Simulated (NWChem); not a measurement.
```
           SMILES  formula  geometry optimised at
-  --------------  -------  ---------------------
A         S[SiH3]    SiH4S          PBE0/def2-SVP
B     [SiH3][SeH]   SiH4Se          PBE0/def2-SVP
C  [HfH2]([F])[F]   HfH2F2          PBE0/def2-SVP
D      FC(F)(F)Br    CBrF3          PBE0/def2-SVP
```

Question: Rank by vertical ionisation energy (ΔSCF), lowest first, as NWChem gives it at PBE/def2-SVP; def2 core potentials past Kr.

Answer: B (9.23 eV), A (9.67 eV), C (10.69 eV), D (11.56 eV)
